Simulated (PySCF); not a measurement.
Gas-phase reaction: 3 GaI + F2 → GaI3 + 2 GaF

Energies from PySCF (xtb for GFN2), thermal terms from the rigid-rotor harmonic-oscillator model, ideal gas at 1 bar. † marks an energy on the PBE0/def2-TZVP geometry and frequencies; other levels use their own. MP2 and CCSD(T) freeze the core. All species are closed-shell singlets. I: scalar-relativistic def2 core potential, no spin-orbit coupling. Ga: all electrons, no relativistic terms. MP2 isn't extrapolated to the basis-set limit; its ΔH°(298 K) is -771.5 kJ in def2-SVP and -790.7 kJ in def2-TZVPP. CCSD(T) isn't extrapolated to the basis-set limit; its ΔH°(298 K) is -715.6 kJ in def2-SVP and -737.2 kJ in def2-TZVPP. The harmonic model lacks anharmonicity and excited electronic states, which grow with temperature; levels with a mode under 35 cm⁻¹ are left out. Soft modes under 120 cm⁻¹ make the harmonic entropy rough for GaI3.

```tsv
level	ΔE electronic, kJ	ΔH°(298 K), kJ	ΔS°(298 K), J/K	ΔG°(1800 K), kJ
CCSD(T)/def2-SVP†	-718	-716	-140	-478
GFN2-xTB	-805	-803	-136	-573
M06-2X/def2-TZVP†	-749	-747	-140	-509
MP2/def2-SVP†	-773	-771	-140	-534
MP2/def2-TZVPP†	-793	-791	-140	-553
PBE/def2-TZVP†	-674	-672	-140	-434
PBE0/def2-TZVP	-706	-704	-140	-466
LDA/def2-TZVP†	-729	-727	-140	-489
```
ΔH° is lowest at GFN2-xTB and highest at PBE/def2-TZVP†. No reference value is set beside these.
